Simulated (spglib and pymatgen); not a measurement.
LiPt$_{2}$ structure problem

This cell was written in a non-standard basis with a shifted origin.

```
LiPt2
1.0
    0.96869    -3.43444    -6.45687
   -3.16956    -2.07239    -3.58769
   -0.28723     6.49037    -3.49535
Li Pt
4 8
Direct
  0.77359   0.09346   0.74102
  0.27359   0.09346   0.24102
  0.77359   0.59346   0.49102
  0.27359   0.59346   0.99102
  0.02359   0.34346   0.86602
  0.27359   0.84346   0.61602
  0.52359   0.34346   0.36602
  0.02359   0.84346   0.36602
  0.52359   0.84346   0.86602
  0.27359   0.34346   0.61602
  0.77359   0.84346   0.11602
  0.77359   0.34346   0.11602
```

What is the symmetry of this crystal? Give space group, standard cell and sites.

Cubic, point group m-3m, Pearson symbol cF24, cubic Laves (MgCu2 type) structure; the primitive cell holds 6 atoms. Sites, in one of the equivalent choices of origin:

Space group Fd-3m, origin choice 1 (No. 227); a = 7.377 Å, b = 7.377 Å, c = 7.377 Å, α = 90.00°, β = 90.00°, γ = 90.00°

```csv
atom,site,symmetry,x,y,z
Li,8b,-43m,0.5000,0.5000,0.5000
Pt,16c,.-3m,0.1250,0.1250,0.1250
```

Structure: Materials Project mp-30764, relaxed with DFT. Worked out with spglib and pymatgen to 0.01 Å.
